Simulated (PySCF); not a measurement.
Gas-phase reaction: GeH2 + F + H → GeH3F

Method: PySCF energies plus ideal-gas RRHO corrections (1 bar). † marks an energy on the PBE0/def2-TZVP geometry and frequencies. MP2 and CCSD(T) freeze the core. Open shells (unrestricted): F (multiplicity 2), H (multiplicity 2); the rest are closed-shell singlets. Spin-orbit splitting is ignored; it lowers the true energy and changes the entropy of F. Ge: all electrons, no relativistic terms. GeH2: computed as isolated molecules; such fragments, hydroxides, amides, oligomers or adducts are transient or little studied in the gas. MP2 isn't extrapolated to the basis-set limit. CCSD(T) isn't extrapolated to the basis-set limit.

CCSD(T)/def2-SVP† gives ΔH°(298 K) = -738 kJ.

### Question
What do ωB97M-V/def2-TZVP†, BLYP/def2-TZVP†, MP2/def2-SVP† give?

### Answer
ωB97M-V/def2-TZVP†: -771 kJ; BLYP/def2-TZVP†: -754 kJ; MP2/def2-SVP†: -770 kJ. For scale, ΔH°(298 K) is -738 kJ at this level, -771 kJ at ωB97M-V/def2-TZVP†, and runs from -893 to -573 kJ over the 20 levels computed.
